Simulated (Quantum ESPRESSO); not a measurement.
Field gradients of Rb2LiSbI6 from PBE PAW (JTH datasets; density from pw.x of a modified build of Quantum ESPRESSO, gradients reconstructed from it by a script), 20 Ha, k-mesh 4×4×4 through Γ:

```yaml
crystal:
  lattice:
    - [0.00000, 6.01226, 6.01226]
    - [6.01226, 0.00000, 6.01226]
    - [6.01226, 6.01226, 0.00000]
  atoms:
    - { symbol: Rb, position: [0.75000, 0.75000, 0.75000] }
    - { symbol: Rb, position: [0.25000, 0.25000, 0.25000] }
    - { symbol: Li, position: [0.50000, 0.50000, 0.50000] }
    - { symbol: Sb, position: [0.00000, 0.00000, 0.00000] }
    - { symbol: I, position: [0.74840, 0.25160, 0.25160] }
    - { symbol: I, position: [0.25160, 0.74840, 0.74840] }
    - { symbol: I, position: [0.25160, 0.74840, 0.25160] }
    - { symbol: I, position: [0.74840, 0.25160, 0.74840] }
    - { symbol: I, position: [0.25160, 0.25160, 0.74840] }
    - { symbol: I, position: [0.74840, 0.74840, 0.25160] }
```
The cell comes from the Materials Project (a computed structure). It is Rb2LiSbI6 in Fm-3m; whether this form has been observed was not checked. Stability against distortions was not tested.

Vzz is the sum of three terms, each taken along its main axis: the smooth valence density, the ions (nucleus and frozen core) with the augmentation charges of all other spheres, and the all-electron minus smooth density in the atom's own sphere. The split hangs on the datasets.  Cores are frozen. I had no test against all-electron runs. Spin–orbit coupling is left out, a limit on I.

```
site                         smooth valence density  ions and other spheres  own sphere  Vzz (a.u.)
---------------------------  ----------------------  ----------------------  ----------  ----------
I (atoms 5, 6, 7, 8, 9, 10)                  -0.022                   0.068           …           …
```

Problem. Complete the blanks.

Solution. 
- I (atoms 5, 6, 7, 8, 9, 10), own sphere: 4.451
- I (atoms 5, 6, 7, 8, 9, 10), Vzz (a.u.): 4.497
